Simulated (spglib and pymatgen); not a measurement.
**Ba2CuWO6: one structure**

Ba₂CuWO₆: tetragonal, a = 5.6279 Å, b = 5.6279 Å, c = 8.9311 Å, α = 90.00°, β = 90.00°, γ = 90.00°.

Q: Give the spacings of the planes (103) and (3 3 -1) and the angle between them.

A: d(103) = 2.632 Å, d(3 3 -1) = 1.312 Å, angle between normals 78.6°; both lie in the zone [-9 10 3].

Q: Compute d for (1 0 -1) and (323) and their interplanar angle.

A: d(1 0 -1) = 4.761 Å, d(323) = 1.382 Å, angle between normals 67.9°; both lie in the zone [1 -3 1].

Q: Give the spacings of the planes (2 2 -1) and (113) and the angle between them.

A: d(2 2 -1) = 1.942 Å, d(113) = 2.384 Å, angle between normals 65.8°; both lie in the zone [1 -1 0].

Structure: Materials Project mp-551613, relaxed with DFT. Analysis: spglib and pymatgen, 0.01 Å.
